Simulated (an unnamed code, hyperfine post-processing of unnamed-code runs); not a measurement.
# Li2MnP4O12: working out a paramagnetic 31P shift

A spin-polarised calculation (DFT, r2SCAN, plane-wave PAW, default files (PAW set soft_2), collinear spin, scalar-relativistic; the unnamed code) with all Mn moments parallel (S = 2.5 each) puts a spin density ρ↑ − ρ↓ of 0.1754 e/Å³, counted along the moments, at one P nucleus (2 Mn through links of 113° (1) and 134° (1)). Take g = 2, spin-only moments and Θ = 0 K (a pure Curie law); γ/2π of 31P is 17.2515 MHz/T.

**Task.** Find the contact field, the hyperfine constant and the contact shift at 298 K and 290 K, supposing that the crystal is a paramagnet with these local moments at both.

1. A spin density ρ_s carries a moment density μB ρ_s, and the contact field is B_c = (2μ₀/3) μB ρ_s. For 1 e/Å³ that is 7.769 T, so B_c = 1.363 T.

2. With H = A S·I summed over the ions, A = γB_c/(2πS) = 17.2515 × 1.363 / 2.5 = 9.41 MHz.

3. In a field B0 the paramagnet reaches only a fraction of saturation, M/M_sat = g μB (S + 1) B0 / [3 k_B (T − Θ)]. At 298 K this is 5.2595e-03 per tesla, or 3.71 % at 7.05 T.

4. The shift is that fraction of B_c over B0, so B0 drops out: δ = 1.363 × 5.2595e-03 × 10⁶ = 7170 ppm at 298 K.

5. At 290 K it scales by (298 − Θ)/(290 − Θ) = 1.028, to 7370 ppm.

6. The sign says that the spin at the nucleus is parallel to the Mn moments, as where half-filled orbitals delocalise onto the site. Over this level and the 2 others of the session's ladder with the same moment and an open gap (any hybrids aside), the field runs from 1.15 to 1.50 T. Orbital and pseudocontact parts are not included.

Measured cost of this study's runs, whether or not they are used above (unnamed code, Li2MnP4O12, 19 atoms), all on 4 threads of Arm Neoverse V2, shared host:

| run | level | k-mesh | cutoff | wall time |
| --- | --- | --- | --- | --- |
| relaxation of atoms and fields at the nuclei | r2SCAN, spin-polarised | 4×3×3 | 500 eV | 3.1 min |
| SCF and fields at the nuclei | r2SCAN, spin-polarised | 5×4×4 | 500 eV | 86 s |
| SCF and fields at the nuclei | LDA+U, spin-polarised | 5×4×4 | 420 eV | 33 s |
| SCF and fields at the nuclei | PBEsol, spin-polarised | 5×4×4 | 420 eV | 32 s |

[Hosts, paths, dates, database ids (printed as entryN), source tags and the programs' standing remarks are cut or masked in the printed files.]
